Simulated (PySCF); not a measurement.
Gas-phase reaction: i-Si₄H₁₀ + 2 SiHCl₂ + 2 SiCl₄ = 4 H₃SiSiCl₃

Computed with PySCF and rigid-rotor harmonic-oscillator thermochemistry at 1 bar. † marks an energy on the PBE0/def2-TZVP geometry and frequencies; other levels use their own. MP2 freezes the core. 6-31G* has spherical d functions here. Open shells (unrestricted): SiHCl₂ (multiplicity 2); the rest are closed-shell singlets. B3LYP is the form with VWN-RPA correlation. SiHCl₂, H₃SiSiCl₃: computed as isolated molecules; such fragments, hydroxides, amides, oligomers or adducts are transient or little studied in the gas. MP2 isn't extrapolated to the basis-set limit; its ΔH°(298 K) is -298.0 kJ in def2-SVP and -321.9 kJ in def2-TZVPP. The harmonic model lacks anharmonicity and excited electronic states, which grow with temperature; levels with a mode under 35 cm⁻¹ are left out. Internal rotation in i-Si₄H₁₀, H₃SiSiCl₃ is treated as a harmonic vibration of one conformer, which makes the entropy rough.

ΔH° and ΔS° at 298 K: B3LYP/6-31G* -308 kJ, -169 J/K; BLYP/def2-TZVP† -282 kJ, -160 J/K; HF/6-31G* -254 kJ, -173 J/K; HF/def2-TZVP† -239 kJ, -160 J/K; MP2/def2-TZVPP† -322 kJ, -160 J/K; PBE/def2-SVP -300 kJ, -161 J/K.

Task: With the heat capacities included, give log10 K (1 bar) at 500, 800, 1400, 1600, 2000 K from B3LYP/6-31G*, BLYP/def2-TZVP†, HF/6-31G*, HF/def2-TZVP†, MP2/def2-TZVPP†, PBE/def2-SVP.

Result: 
```json
[
 {"T (K)": "500", "B3LYP/6-31G*": "23.4", "BLYP/def2-TZVP†": "21.2", "HF/6-31G*": "17.5", "HF/def2-TZVP†": "16.7", "MP2/def2-TZVPP†": "25.4", "PBE/def2-SVP": "23.0"},
 {"T (K)": "800", "B3LYP/6-31G*": "11.6", "BLYP/def2-TZVP†": "10.4", "HF/6-31G*": "7.8", "HF/def2-TZVP†": "7.6", "MP2/def2-TZVPP†": "13.0", "PBE/def2-SVP": "11.5"},
 {"T (K)": "1400", "B3LYP/6-31G*": "3.3", "BLYP/def2-TZVP†": "2.8", "HF/6-31G*": "1.0", "HF/def2-TZVP†": "1.2", "MP2/def2-TZVPP†": "4.3", "PBE/def2-SVP": "3.4"},
 {"T (K)": "1600", "B3LYP/6-31G*": "1.9", "BLYP/def2-TZVP†": "1.6", "HF/6-31G*": "-0.1", "HF/def2-TZVP†": "0.2", "MP2/def2-TZVPP†": "2.9", "PBE/def2-SVP": "2.1"},
 {"T (K)": "2000", "B3LYP/6-31G*": "0.1", "BLYP/def2-TZVP†": "-0.1", "HF/6-31G*": "-1.6", "HF/def2-TZVP†": "-1.2", "MP2/def2-TZVPP†": "0.9", "PBE/def2-SVP": "0.3"}
]
```
